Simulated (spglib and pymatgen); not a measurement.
Simulated powder pattern, Fe Kα, λ = 1.93735 Å (kinematic, ideal powder, no thermal factors, no anomalous dispersion; the 14 strongest lines at most, above 1 %, up to 2θ = 90°):

```json
[
 {"2θ (°)": "24.12", "I/Imax (%)": "48"},
 {"2θ (°)": "27.92", "I/Imax (%)": "4.5"},
 {"2θ (°)": "39.90", "I/Imax (%)": "100"},
 {"2θ (°)": "47.17", "I/Imax (%)": "25"},
 {"2θ (°)": "49.41", "I/Imax (%)": "1.2"},
 {"2θ (°)": "57.71", "I/Imax (%)": "33"},
 {"2θ (°)": "63.45", "I/Imax (%)": "10"},
 {"2θ (°)": "65.30", "I/Imax (%)": "1.7"},
 {"2θ (°)": "72.46", "I/Imax (%)": "39"},
 {"2θ (°)": "77.64", "I/Imax (%)": "9.5"},
 {"2θ (°)": "86.07", "I/Imax (%)": "22"}
]
```

Problem. Pick the candidate that matches the pattern.
(A) Sr3MgTa2O9, P-3m1 (No. 164), a = b = 5.7203 Å, c = 7.0327 Å, α = β = 90.00°, γ = 120.00°
(B) Ba2SrWO6, C2/m (No. 12), a = 10.5874 Å, b = 6.1243 Å, c = 6.2143 Å, α = γ = 90.00°, β = 124.90°
(C) Sr2MgWO6, Fm-3m (No. 225), a = b = c = 8.0293 Å, α = β = γ = 90.00°
(D) MgPb2WO6, Fm-3m (No. 225), a = b = c = 8.0852 Å, α = β = γ = 90.00°

Solution. C, Sr2MgWO6, Fm-3m (No. 225), a = b = c = 8.0293 Å, α = β = γ = 90.00°

Other candidates: Ba2SrWO6, DFT-relaxed, Materials Project mp-18764; Sr3MgTa2O9, DFT-relaxed, Materials Project mp-1103508; MgPb2WO6, DFT-relaxed, Materials Project mp-20056.

Structure: Materials Project mp-18848, relaxed with DFT. Analysis: spglib and pymatgen, 0.01 Å.
